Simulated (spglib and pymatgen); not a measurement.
**V$_{3}$Se$_{4}$ in C2/m**

Space group C2/m (No. 12); a = 13.420 Å, b = 3.424 Å, c = 6.166 Å, α = γ = 90.00°, β = 115.83°

```tsv
atom	site	symmetry	x	y	z
V	4i	m	0.2552	0.0000	0.3232
V	2a	2/m	0.0000	0.0000	0.0000
Se	4i	m	0.3582	0.0000	0.0168
Se	4i	m	0.1092	0.0000	0.4550
```

Question: How many optical modes are there at Γ, of which symmetry, and which show in IR and Raman spectra?

Answer: Point group 2/m, 7 atoms in the primitive cell, 21 modes. Γ = 6Ag + 3Bg + 4Au + 8Bu. Acoustic: Au + 2Bu. IR active: 3Au + 6Bu. Raman active: 6Ag + 3Bg. Silent: none. (Labels as in phonopy's character tables, standard setting.)

The structure is the DFT-relaxed one (GGA, GGA+U or r2SCAN) of Materials Project entry mp-22700. By spglib and pymatgen, symprec 0.01 Å.
